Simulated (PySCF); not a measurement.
Job for PySCF: D3(BJ) and D4 dispersion corrections on C2H6GeO (SMILES C=[CH][GeH2][OH]), a point of a torsion scan.

```python
from pyscf import gto
from pyscf.dispersion import dftd3, dftd4

mol = gto.M(
    atom='''
    C     1.73651606   -0.36184911    0.03430414
    C     0.75141357    0.39062018   -0.42534752
    Ge   -1.03684219    0.48003156    0.37022673
    O    -2.23598484   -0.02073953   -0.79600959
    H     1.60760221   -0.98618150    0.90422149
    H     2.71100863   -0.39087199   -0.43067399
    H     0.92616290    1.00622242   -1.30153933
    H    -1.39071738    1.88639354    0.80937504
    H    -1.26184980   -0.50280780    1.47581875
    H    -2.24907461    0.42183931   -1.64162752
    ''',
    basis='def2-svp',
    charge=0, spin=0, verbose=0, max_memory=1800)
d3, d4 = {}, {}
for xc in ['hf', 'pbe', 'blyp', 'revpbe', 'tpss', 'r2scan', 'b3lyp', 'pbe0', 'bhlyp', 'camb3lyp', 'b2plyp']:
    d3[xc] = float(dftd3.DFTD3Dispersion(mol, xc=xc, version='d3bj', atm=False).get_dispersion()['energy'])
    print(f'D3(BJ) {xc:10s} {d3[xc]:14.8f} Eh')
for xc in ['hf', 'pbe', 'blyp', 'revpbe', 'tpss', 'r2scan', 'b3lyp', 'pbe0', 'bhlyp', 'camb3lyp', 'b2plyp']:
    d4[xc] = float(dftd4.DFTD4Dispersion(mol, xc={'camb3lyp': 'cam-b3lyp'}.get(xc, xc), atm=True).get_dispersion()['energy'])
    print(f'D4     {xc:10s} {d4[xc]:14.8f} Eh')
```

Output:

```
D3(BJ) hf            -0.05491324 Eh
D3(BJ) pbe           -0.00669858 Eh
D3(BJ) blyp          -0.01455378 Eh
D3(BJ) revpbe        -0.01660260 Eh
D3(BJ) tpss          -0.00852484 Eh
D3(BJ) r2scan        -0.00187738 Eh
D3(BJ) b3lyp         -0.01197594 Eh
D3(BJ) pbe0          -0.00588855 Eh
D3(BJ) bhlyp         -0.00968652 Eh
D3(BJ) camb3lyp      -0.00547068 Eh
D3(BJ) b2plyp        -0.00573165 Eh
D4     hf            -0.02325090 Eh
D4     pbe           -0.00653511 Eh
D4     blyp          -0.01439076 Eh
D4     revpbe        -0.01995899 Eh
D4     tpss          -0.00880393 Eh
D4     r2scan        -0.00159668 Eh
D4     b3lyp         -0.01054005 Eh
D4     pbe0          -0.00550600 Eh
D4     bhlyp         -0.00807947 Eh
D4     camb3lyp      -0.00557918 Eh
D4     b2plyp        -0.00454324 Eh
```

The run finished.

Cost: around 0.03 core-seconds (rough).
